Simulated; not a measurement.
**Ir(111) with 4 layers of random Ir-Ag, 2x2: scattering by chemical disorder**

How strongly does chemical disorder scatter in Ir(111) with 4 layers of random Ir-Ag, 2x2?

Calculated with an electronic-structure code; plane-wave DFT, PBE, PAW files; ballistic transport by layer matching (Landauer), zero bias; PAW set soft_1.

### 1. The starting structure

The cell holds 40 atoms: 36 Ir and 4 Ag. Its edges and angles: a = 5.430 Å, b = 5.430 Å, c = 22.222 Å, α = 93.5°, β = 86.5°, γ = 120.0°. It derives from Ir. Regions: lead, 24 atoms (24 Ir); scattering region, 16 atoms (4 Ag and 12 Ir). The structure is stacked along c, and the current runs across the ab planes.

### 2. With 4 alloy layers

In 4 layers a share of 0.25 of the sites is given to Ag at random. The layers about the cell's end stay perfect and serve as the lead. Disorder leaves little or no symmetry, which makes such runs dear. Energies from -0.05 to 0.05 eV in steps of 0.05 eV are too few for the program's thermal sum, so it prints no conductance; for a metal the transmission near the Fermi level serves, at a fraction of the cost.

The input, input.yaml:

```yaml
crystal:
  lattice:
    - [5.4297315514, 0.0, 0.0]
    - [-2.7148657757, 4.7022854592, 0.0]
    - [1.3574328878, -0.7837142432, 22.1667862353]
  atoms:
    - { symbol: Ir, position: [0.9916666667, 0.0083333333, 0.05] }
    - { symbol: Ir, position: [0.9916666667, 0.5083333333, 0.05] }
    - { symbol: Ir, position: [0.4916666667, 0.0083333333, 0.05] }
    - { symbol: Ir, position: [0.4916666667, 0.5083333333, 0.05] }
    - { symbol: Ir, position: [0.1416666667, 0.3583333333, 0.15] }
    - { symbol: Ir, position: [0.1416666667, 0.8583333333, 0.15] }
    - { symbol: Ir, position: [0.6416666667, 0.3583333333, 0.15] }
    - { symbol: Ir, position: [0.6416666667, 0.8583333333, 0.15] }
    - { symbol: Ir, position: [0.2916666667, 0.2083333333, 0.25] }
    - { symbol: Ir, position: [0.2916666667, 0.7083333333, 0.25] }
    - { symbol: Ir, position: [0.7916666667, 0.2083333333, 0.25] }
    - { symbol: Ir, position: [0.7916666667, 0.7083333333, 0.25] }
    - { symbol: Ag, position: [0.9416666667, 0.0583333333, 0.35] }
    - { symbol: Ir, position: [0.9416666667, 0.5583333333, 0.35] }
    - { symbol: Ir, position: [0.4416666667, 0.0583333333, 0.35] }
    - { symbol: Ir, position: [0.4416666667, 0.5583333333, 0.35] }
    - { symbol: Ir, position: [0.0916666667, 0.4083333333, 0.45] }
    - { symbol: Ir, position: [0.0916666667, 0.9083333333, 0.45] }
    - { symbol: Ag, position: [0.5916666667, 0.4083333333, 0.45] }
    - { symbol: Ir, position: [0.5916666667, 0.9083333333, 0.45] }
    - { symbol: Ir, position: [0.2416666667, 0.2583333333, 0.55] }
    - { symbol: Ir, position: [0.2416666667, 0.7583333333, 0.55] }
    - { symbol: Ir, position: [0.7416666667, 0.2583333333, 0.55] }
    - { symbol: Ir, position: [0.7416666667, 0.7583333333, 0.55] }
    - { symbol: Ag, position: [0.8916666667, 0.1083333333, 0.65] }
    - { symbol: Ir, position: [0.8916666667, 0.6083333333, 0.65] }
    - { symbol: Ir, position: [0.3916666667, 0.1083333333, 0.65] }
    - { symbol: Ag, position: [0.3916666667, 0.6083333333, 0.65] }
    - { symbol: Ir, position: [0.0416666667, 0.4583333333, 0.75] }
    - { symbol: Ir, position: [0.0416666667, 0.9583333333, 0.75] }
    - { symbol: Ir, position: [0.5416666667, 0.4583333333, 0.75] }
    - { symbol: Ir, position: [0.5416666667, 0.9583333333, 0.75] }
    - { symbol: Ir, position: [0.1916666667, 0.3083333333, 0.85] }
    - { symbol: Ir, position: [0.1916666667, 0.8083333333, 0.85] }
    - { symbol: Ir, position: [0.6916666667, 0.3083333333, 0.85] }
    - { symbol: Ir, position: [0.6916666667, 0.8083333333, 0.85] }
    - { symbol: Ir, position: [0.8416666667, 0.1583333333, 0.95] }
    - { symbol: Ir, position: [0.8416666667, 0.6583333333, 0.95] }
    - { symbol: Ir, position: [0.3416666667, 0.1583333333, 0.95] }
    - { symbol: Ir, position: [0.3416666667, 0.6583333333, 0.95] }
kpoints:
  mp_grid: { grid: [5, 5, 1] }
hamiltonian:
  xc: pbe
  pseudopotentials: { kind: paw, paw: { folder: soft_1 } }
scf:
  occupations: { method: fermi_dirac, width: 0.1 }
output:
  transmission:
    leads: [[0, 4]]
    kmesh: [10, 10]
    e_range: [-0.05, 0.05]
    de: 0.05
  write_potential: true
  write_density: true
  volumetric_format: npy
```

Command:

```sh
$ dft run input.yaml --threads 4 --pin off --max-ram 15360MiB --backend cpu --events-out ev --progress --plain --runs-dir out
```

Numbers of over 12 decimals in the logs are rounded to 6 here.

The log of the run:

```text
Engine: dft, x86_64-unknown-linux-gnu
Pseudopotentials: kind: paw
Pseudopotential: Ir, paw, valence charge 17, recommended cutoff 420 eV (normal), soft_1/Ir.paw
Pseudopotential: Ag, paw, valence charge 19, recommended cutoff 420 eV (normal), soft_1/Ag.paw
Functional definition: PBE
  parameter kappa = 0.804
  parameter beta = 0.066725
  exchange = pbe_x(kappa = kappa, mu = beta*pi^2/3)
  correlation = pbe_c(beta = beta)
Crystal: 40 atoms, lattice volume = 565.966 Å³
Basis set: ecut = 420 eV, 11009 PW (Γ)
Bands: 413, of which v1, the nominal top of the filled ones, is band 344 counted from 1 (343 counted from 0)
Symmetry: 2 space group operations
Space group: Cm (ITA 8), of the structure as read, at distance tolerance 8.3e-5 Å
k-points: 9 of 25 (time reversal used)
Non-local potential: Ir, projectors of the file, l = 0: 3, l = 1: 2, l = 2: 2, l = 3: 1
Non-local potential: Ag, projectors of the file, l = 0: 3, l = 1: 2, l = 2: 2, l = 3: 1
PAW form: soft (Blöchl's): semilocal exchange-correlation on the pseudo side does not see the compensation charge
PAW one-centre angular grid: Ir, 590 points (default); XC on 64 Gauss nodes
PAW one-centre angular grid: Ag, 590 points (default); XC on 64 Gauss nodes
Initial density: superposition of atomic densities (chi_scale 0.1, normalization cell, long waves of neutral atoms (reshape's long-wave potential 3.14 eV rms, cloud 2.86 Å wide))
Initial wavefunctions: pseudopotential atomic-orbital guess
Functional: x = pbe(κ = 0.804, μ = 0.219515), c = pbe(β = 0.066725)
SCF iter   1: F=—  HF=-460086.348081 eV  |F-HF|=—  |Δ(HF+E_count)|=         —  Δρ=5.76e-2  dr2=7.11e1  ethr=3.10e-3  ⟨swp⟩=5.0  Hψ=11498  notcnv=0  defer=63
preconditioner: auto → Kerker (q_TF=auto, 2.819 Å⁻¹)  [metal: Δε(μ)=0.007 eV  Ē_g=7.496 eV  σ=0.100 eV  W_gap=0.02  n_scr=228 (ndim 8)  ℏωp=29.9 eV  f_vac=0.000  D(μ)=35.68/eV (n_scr^D=344)]
SCF iter   2: F=—  HF=-460083.116903 eV  |F-HF|=—  |Δ(HF+E_count)|=    3.23e0  Δρ=3.13e-2  dr2=2.46e1  ethr=3.10e-3  ⟨swp⟩=2.0  Hψ=4504  notcnv=0  defer=224
SCF iter   3: F=—  HF=-460081.801728 eV  |F-HF|=—  |Δ(HF+E_count)|=    1.32e0  Δρ=4.59e-3  dr2=1.76e-1  ethr=3.10e-3  ⟨swp⟩=2.0  Hψ=3771  notcnv=0  defer=224
SCF iter   4: F=—  HF=-460081.805114 eV  |F-HF|=—  |Δ(HF+E_count)|=   3.39e-3  Δρ=1.85e-3  dr2=2.43e-1  ethr=2.56e-5  ⟨swp⟩=2.0  Hψ=5232  notcnv=0  defer=224
SCF iter   5: F=—  HF=-460081.801340 eV  |F-HF|=—  |Δ(HF+E_count)|=   3.77e-3  Δρ=6.54e-4  dr2=5.46e-2  ethr=2.56e-5  ⟨swp⟩=1.0  Hψ=3669  notcnv=0  defer=224
SCF iter   6: F=—  HF=-460081.800796 eV  |F-HF|=—  |Δ(HF+E_count)|=   5.44e-4  Δρ=2.32e-4  dr2=8.41e-4  ethr=7.94e-6  ⟨swp⟩=1.0  Hψ=3493  notcnv=0  defer=224
SCF iter   7: F=—  HF=-460081.800762 eV  |F-HF|=—  |Δ(HF+E_count)|=   3.35e-5  Δρ=7.57e-5  dr2=2.91e-4  ethr=1.22e-7  ⟨swp⟩=2.0  Hψ=6054  notcnv=0  defer=224
SCF iter   8: F=—  HF=-460081.800773 eV  |F-HF|=—  |Δ(HF+E_count)|=   1.07e-5  Δρ=1.90e-5  dr2=3.42e-5  ethr=4.22e-8  ⟨swp⟩=1.0  Hψ=3493  notcnv=0  defer=224
SCF iter   9: F=—  HF=-460081.801439 eV  |F-HF|=—  |Δ(HF+E_count)|=   6.66e-4  Δρ=5.59e-6  dr2=1.52e-6  ethr=4.98e-9  ⟨swp⟩=1.0  Hψ=3590  notcnv=0  defer=224
SCF iter  10: F=—  HF=-460081.801439 eV  |F-HF|=—  |Δ(HF+E_count)|=   4.03e-8  Δρ=2.89e-6  dr2=2.01e-7  ethr=2.21e-10  ⟨swp⟩=2.0  Hψ=4780  notcnv=0  defer=224
SCF iter  11: F=-460081.801439 eV  HF=-460081.801439 eV  |F-HF|=7.97e-9  |Δ(HF+E_count)|=   1.29e-8  Δρ=5.62e-7  dr2=9.17e-9  ethr=1.45e-11  ⟨swp⟩=7.3  Hψ=9551  notcnv=0
SCF 1 converged in 11 iterations: F = -460081.801439 eV  dr2 = 9.17e-9
  greatest PAW one-centre occupation: 1.002 electrons in one spin orbital (limit 2), on the Ag atom at site 12 (counted from 0), in its partial waves of l = 0
transmission: 124 of 1240 steps passed
transmission: 248 of 1240 steps passed
[...]
transmission: 1240 of 1240 steps passed
SCF converged after 11 iterations
Free energy (F): -460081.801439 eV
Harris-Foulkes:  -460081.801439 eV  (|F-HF|=7.97e-9)
Internal energy: -460080.458790 eV  (E = F + TS)
E sigma→0 (E₀):  -460081.130115 eV
Entropy (-TS):   -1.342649 eV (-33.566 meV/atom)
Fermi energy:    25.288021 eV
--- Per-component energies (eV) ---
  E_band       = -3584.401486
  E_kinetic    = 21349.805417
  E_local      = -47087.285587  (includes V_loc(G=0)·N_el)
  E_nonlocal   = 6966.972974
  E_hartree    = 18675.278123
  E_xc         = -8944.791733
  E_vxc        = -10073.552763  (∫ρ·V_xc dr)
  E_paw        = -349364.225080  (= ΣΔE_a)
  E_vpaw       = -12090.910749  (= ΣTr[D̂ρ^β])
  E_aug_tail   = 0.013832  (compensation charges beyond the density's cutoff)
  E_ewald      = -101676.226736
  E_smearing   = -1.342649  (= −TS)
  E_closure    = -0.000000  (closes the sum)
  Σ components = -460081.801439   (vs F -460081.801439, Δ=0.00e0)
--- Band table (eV; the first three rows and the last of 9) ---
  k-point 0: bands = [... 340 lower, 25.9300, 25.9931, 26.0641, 26.0952, 26.1152, 26.1890, 26.1910, 26.1933, ... 65 higher]
  k-point 1: bands = [... 340 lower, 25.5333, 25.5770, 25.5842, 25.5994, 25.6338, 25.6729, 25.6997, 25.7472, ... 65 higher]
  k-point 2: bands = [... 340 lower, 24.7477, 24.7844, 24.8566, 24.9495, 25.0123, 25.0974, 25.1390, 25.1697, ... 65 higher]
  k-point 8: bands = [... 340 lower, 24.7274, 24.7534, 24.8246, 24.8633, 24.9200, 25.0068, 25.0428, 25.1409, ... 65 higher]
--- Transmission ---
  basis      : 223 plane waves across, 40 finite elements along
  points     : 31, standing for a mesh of 10 x 10
  energies   : 3 from -0.050000 to 0.050000 eV about the Fermi level, 0.050000 eV apart; the leads are filled to 0.000000 eV, and channels, transmission and decay are at 0.000000 eV
  crystal 0  : Ir4, at the sites [0, 4], period 2.2167 Å, over 13.30 Å; its Hamiltonian steps by up to 55.3 meV: too much for a lead, lay more layers or, if its atoms are ordered, name the step of that order
    offset         : up to 0.0000 Å between an atom of the period and one for which it stands
    channels       : 5.900000e0 a spin
    conductance    : none, the energies end too early or step too widely for 300 K: set another output.transmission.e_range or a lower de, or, where they end at an eighth of basis.ecutwfc, a higher one
  junction   : crystal 0 to crystal 0, 0.70 to 20.65 Å
    transmission   : 2.360614e0 a spin
    conductance    : none, the energies end too early or step too widely for 300 K: set another output.transmission.e_range or a lower de, or, where they end at an eighth of basis.ecutwfc, a higher one
```

It took 4.6 min on 4 threads of Intel Xeon Platinum 8259CL at 2.50GHz (Skylake/Cascade Lake), shared host; peak memory 4.8 GiB; 17 min of CPU time.

This step gave:

| Quantity | Value |
| --- | --- |
| free energy | -460081.8014 eV |
| energy at zero smearing | -460081.1301 eV |
| Fermi energy | 25.29 eV |
| cell area | 25.53 Å² |
| transmission per spin nearest the Fermi level | 2.361 |
| open channels per spin nearest the Fermi level | 5.9 |
| step of the lead's potential | 55.3 meV |

Per spin. The transmission, zone mean by energy, zero at the Fermi level:

```tsv
energy (eV)	transmission, zone mean
-0.0500	2.44
0.0000	2.36
0.0500	2.43
```

Per spin. The open channels, zone mean, lead by energy, zero at the Fermi level:

```tsv
energy (eV)	open channels, zone mean, lead
-0.0500	5.9
0.0000	5.9
0.0500	6.26
```

Transmission over k1 and k2. At 0.0000 eV from the Fermi level.

Ten even steps from '0' (1.42) to '9' (4.71):
```
2232321111
1343332101
2232312011
1333983221
2231888132
1122389333
2110213232
1101233343
2111123232
2212121212
```
Columns: k1 (b1) from -0.5 to 0.4; rows upwards: k2 (b2) from -0.5 to 0.4.

Open channels over k1 and k2. At 0.0000 eV from the Fermi level.

Values, 10 rows by 10 columns:
```
6.00 6.00 6.00 6.00 6.00 6.00 6.00 6.00 6.00 6.00
5.00 6.00 6.00 6.00 6.00 6.00 6.00 5.00 6.00 6.00
5.00 6.00 6.00 5.00 5.00 5.00 6.00 6.00 5.00 6.00
6.00 6.00 6.00 5.00 8.00 8.00 5.00 6.00 6.00 6.00
6.00 6.00 6.00 5.00 8.00 8.00 8.00 5.00 6.00 6.00
6.00 6.00 6.00 6.00 5.00 8.00 8.00 5.00 6.00 6.00
5.00 6.00 5.00 6.00 6.00 5.00 5.00 5.00 6.00 6.00
5.00 6.00 6.00 5.00 6.00 6.00 6.00 6.00 6.00 6.00
6.00 6.00 6.00 6.00 6.00 6.00 6.00 6.00 6.00 6.00
6.00 6.00 5.00 5.00 6.00 6.00 6.00 5.00 5.00 6.00
```
Columns: k1 (b1) from -0.5 to 0.4; rows upwards: k2 (b2) from -0.5 to 0.4.

Over the solved energies the transmission per spin lies between 2.36 and 2.44, out of 6.02 channels of the lead on average (up to 6.26). The log calls the step of a lead's potential too much.

### 3. With 8 alloy layers

In 8 layers a share of 0.25 of the sites is given to Ag at random. A fresh draw is used; the growth of the resistance with length is what counts.

System of this step: Ir(111) with 8 layers of random Ir-Ag, 2x2. The cell holds 56 atoms: 48 Ir and 8 Ag. Cell: a = 5.430 Å, b = 5.430 Å, c = 31.073 Å, α = 87.5°, β = 92.5°, γ = 120.0°. It derives from Ir. Regions: lead, 24 atoms (24 Ir); scattering region, 32 atoms (24 Ir and 8 Ag). The structure is stacked along c, and the current runs across the ab planes.

The input, input.yaml:

```yaml
crystal:
  lattice:
    - [5.4297315514, 0.0, 0.0]
    - [-2.7148657757, 4.7022854592, 0.0]
    - [-1.3574328878, 0.7837142432, 31.0335007294]
  atoms:
    - { symbol: Ir, position: [0.005952381, 0.994047619, 0.0357142857] }
    - { symbol: Ir, position: [0.005952381, 0.494047619, 0.0357142857] }
    - { symbol: Ir, position: [0.505952381, 0.994047619, 0.0357142857] }
    - { symbol: Ir, position: [0.505952381, 0.494047619, 0.0357142857] }
    - { symbol: Ir, position: [0.1845238095, 0.3154761905, 0.1071428571] }
    - { symbol: Ir, position: [0.1845238095, 0.8154761905, 0.1071428571] }
    - { symbol: Ir, position: [0.6845238095, 0.3154761905, 0.1071428571] }
    - { symbol: Ir, position: [0.6845238095, 0.8154761905, 0.1071428571] }
    - { symbol: Ir, position: [0.3630952381, 0.1369047619, 0.1785714286] }
    - { symbol: Ir, position: [0.3630952381, 0.6369047619, 0.1785714286] }
    - { symbol: Ir, position: [0.8630952381, 0.1369047619, 0.1785714286] }
    - { symbol: Ir, position: [0.8630952381, 0.6369047619, 0.1785714286] }
    - { symbol: Ir, position: [0.0416666667, 0.9583333333, 0.25] }
    - { symbol: Ir, position: [0.0416666667, 0.4583333333, 0.25] }
    - { symbol: Ir, position: [0.5416666667, 0.9583333333, 0.25] }
    - { symbol: Ir, position: [0.5416666667, 0.4583333333, 0.25] }
    - { symbol: Ir, position: [0.2202380952, 0.2797619048, 0.3214285714] }
    - { symbol: Ir, position: [0.2202380952, 0.7797619048, 0.3214285714] }
    - { symbol: Ir, position: [0.7202380952, 0.2797619048, 0.3214285714] }
    - { symbol: Ir, position: [0.7202380952, 0.7797619048, 0.3214285714] }
    - { symbol: Ir, position: [0.3988095238, 0.1011904762, 0.3928571429] }
    - { symbol: Ag, position: [0.3988095238, 0.6011904762, 0.3928571429] }
    - { symbol: Ir, position: [0.8988095238, 0.1011904762, 0.3928571429] }
    - { symbol: Ir, position: [0.8988095238, 0.6011904762, 0.3928571429] }
    - { symbol: Ag, position: [0.0773809524, 0.9226190476, 0.4642857143] }
    - { symbol: Ir, position: [0.0773809524, 0.4226190476, 0.4642857143] }
    - { symbol: Ir, position: [0.5773809524, 0.9226190476, 0.4642857143] }
    - { symbol: Ag, position: [0.5773809524, 0.4226190476, 0.4642857143] }
    - { symbol: Ag, position: [0.255952381, 0.244047619, 0.5357142857] }
    - { symbol: Ir, position: [0.255952381, 0.744047619, 0.5357142857] }
    - { symbol: Ir, position: [0.755952381, 0.244047619, 0.5357142857] }
    - { symbol: Ir, position: [0.755952381, 0.744047619, 0.5357142857] }
    - { symbol: Ir, position: [0.4345238095, 0.0654761905, 0.6071428571] }
    - { symbol: Ir, position: [0.4345238095, 0.5654761905, 0.6071428571] }
    - { symbol: Ir, position: [0.9345238095, 0.0654761905, 0.6071428571] }
    - { symbol: Ir, position: [0.9345238095, 0.5654761905, 0.6071428571] }
    - { symbol: Ir, position: [0.1130952381, 0.8869047619, 0.6785714286] }
    - { symbol: Ag, position: [0.1130952381, 0.3869047619, 0.6785714286] }
    - { symbol: Ir, position: [0.6130952381, 0.8869047619, 0.6785714286] }
    - { symbol: Ir, position: [0.6130952381, 0.3869047619, 0.6785714286] }
    - { symbol: Ag, position: [0.2916666667, 0.2083333333, 0.75] }
    - { symbol: Ir, position: [0.2916666667, 0.7083333333, 0.75] }
    - { symbol: Ag, position: [0.7916666667, 0.2083333333, 0.75] }
    - { symbol: Ag, position: [0.7916666667, 0.7083333333, 0.75] }
    - { symbol: Ir, position: [0.4702380952, 0.0297619048, 0.8214285714] }
    - { symbol: Ir, position: [0.4702380952, 0.5297619048, 0.8214285714] }
    - { symbol: Ir, position: [0.9702380952, 0.0297619048, 0.8214285714] }
    - { symbol: Ir, position: [0.9702380952, 0.5297619048, 0.8214285714] }
    - { symbol: Ir, position: [0.1488095238, 0.8511904762, 0.8928571429] }
    - { symbol: Ir, position: [0.1488095238, 0.3511904762, 0.8928571429] }
    - { symbol: Ir, position: [0.6488095238, 0.8511904762, 0.8928571429] }
    - { symbol: Ir, position: [0.6488095238, 0.3511904762, 0.8928571429] }
    - { symbol: Ir, position: [0.3273809524, 0.1726190476, 0.9642857143] }
    - { symbol: Ir, position: [0.3273809524, 0.6726190476, 0.9642857143] }
    - { symbol: Ir, position: [0.8273809524, 0.1726190476, 0.9642857143] }
    - { symbol: Ir, position: [0.8273809524, 0.6726190476, 0.9642857143] }
kpoints:
  mp_grid: { grid: [5, 5, 1] }
hamiltonian:
  xc: pbe
  pseudopotentials: { kind: paw, paw: { folder: soft_1 } }
scf:
  occupations: { method: fermi_dirac, width: 0.1 }
output:
  transmission:
    leads: [[0, 4]]
    kmesh: [10, 10]
    e_range: [-0.05, 0.05]
    de: 0.05
  write_potential: true
  write_density: true
  volumetric_format: npy
```

The log of the run:

```text
[...]
Crystal: 56 atoms, lattice volume = 792.352 Å³
Basis set: ecut = 420 eV, 15385 PW (Γ)
Bands: 581, of which v1, the nominal top of the filled ones, is band 484 counted from 1 (483 counted from 0)
Symmetry: 1 space group operations
[...]
k-points: 13 of 25 (time reversal used)
[...]
SCF iter   1: F=—  HF=-633690.038008 eV  |F-HF|=—  |Δ(HF+E_count)|=         —  Δρ=6.30e-2  dr2=1.02e2  ethr=3.10e-3  ⟨swp⟩=5.0  Hψ=22567  notcnv=0  defer=267
[...]
SCF iter  12: F=-633681.973197 eV  HF=-633681.973197 eV  |F-HF|=1.98e-8  |Δ(HF+E_count)|=   3.73e-9  Δρ=4.85e-7  dr2=2.08e-8  ethr=1.03e-11  ⟨swp⟩=7.9  Hψ=20357  notcnv=0
SCF 1 converged in 12 iterations: F = -633681.973197 eV  dr2 = 2.08e-8
[...]
transmission: 293 of 2912 steps passed
transmission: 585 of 2912 steps passed
[...]
transmission: 2912 of 2912 steps passed
SCF converged after 12 iterations
Free energy (F): -633681.973197 eV
[...]
Internal energy: -633680.149252 eV  (E = F + TS)
E sigma→0 (E₀):  -633681.061225 eV
Entropy (-TS):   -1.823945 eV (-32.570 meV/atom)
Fermi energy:    25.118957 eV
[...]
--- Band table (eV; the first three rows and the last of 13) ---
  k-point 0: bands = [... 480 lower, 25.7985, 25.8476, 25.8717, 25.9060, 25.9111, 25.9479, 25.9747, 25.9826, ... 93 higher]
  k-point 1: bands = [... 480 lower, 25.3708, 25.3841, 25.4027, 25.4130, 25.4370, 25.4668, 25.4907, 25.5045, ... 93 higher]
  k-point 2: bands = [... 480 lower, 24.6089, 24.6836, 24.7078, 24.7404, 24.7919, 24.8337, 24.9160, 24.9433, ... 93 higher]
  k-point 12: bands = [... 480 lower, 24.9873, 25.0436, 25.0832, 25.1120, 25.1265, 25.1818, 25.2014, 25.2404, ... 93 higher]
--- Transmission ---
  basis      : 223 plane waves across, 56 finite elements along
  points     : 52, standing for a mesh of 10 x 10
[...]
channels       : 5.780000e0 a spin
[...]
junction   : crystal 0 to crystal 0, 2.91 to 31.73 Å
    transmission   : 1.903114e0 a spin
[...]
```

It took 14 min on 4 threads; peak memory 9 GiB.

This step gave:

```
free energy                                    : -633681.9732 eV
energy at zero smearing                        : -633681.0612 eV
Fermi energy                                   : 25.12 eV
transmission per spin nearest the Fermi level  : 1.903
open channels per spin nearest the Fermi level : 5.78
step of the lead's potential                   : 16.9 meV
```

Per spin. The transmission, zone mean by energy, zero at the Fermi level:

```tsv
energy (eV)	transmission, zone mean
-0.0500	1.87
0.0000	1.90
0.0500	1.94
```

Over the solved energies the transmission per spin lies between 1.87 and 1.94, out of 5.94 channels of the lead on average (up to 6.14).

[end of part 1 of 2]

[Logs are printed without paths, hosts, clocks, repeated set-up lines and the standing remarks that a program may print on its own settings, such as how far it seeks lower states.]

[Hosts, paths, dates, database ids (printed as entryN), source tags and the programs' standing remarks are cut or masked in the printed files.]
